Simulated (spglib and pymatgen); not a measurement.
## Cs$_{2}$NaInF$_{6}$: a form to analyse

A powder of Cs2NaInF6 is cubic.

Simulated powder pattern, Co Kα, λ = 1.79026 Å (kinematic, ideal powder, no thermal factors, no anomalous dispersion; the 18 strongest lines at most, above 1 %, up to 2θ = 90°):

```
2θ (°)  I/Imax (%)
------  ----------
20.13           18
23.28          5.2
33.16          100
39.09          7.8
40.91           16
47.60           37
52.17          2.6
53.63          2.7
59.23           39
63.23          3.5
69.59           23
73.28          3.3
74.50          1.6
79.29           18
84.00          5.1
88.68          8.0
```

### Question
Index the lines and give the lattice centring and cell parameters.

### Answer
With 1/d² = (h² + k² + l²)/a², the values of sin²θ stand in the ratios 3 : 4 : 8 : 11 : 12 : 16 : 19 : 20 : 24 : 27 : 32 : 35 : 36 : 40 : 44 : 48. Centring F, a = 8.873 Å, b = 8.873 Å, c = 8.873 Å, α = 90.00°, β = 90.00°, γ = 90.00°. Lines: 20.13° (111), 23.28° (200), 33.16° (220), 39.09° (311), 40.91° (222), 47.60° (400), 52.17° (331), 53.63° (420), 59.23° (422), 63.23° (511)+(333), 69.59° (440), 73.28° (531), 74.50° (442)+(600), 79.29° (620), 84.00° (622), 88.68° (444). The structure behind the pattern has space group Fm-3m (No. 225); the lines alone need not fix it.

Structure: Materials Project mp-13898, relaxed with DFT. By spglib and pymatgen, symprec 0.01 Å.
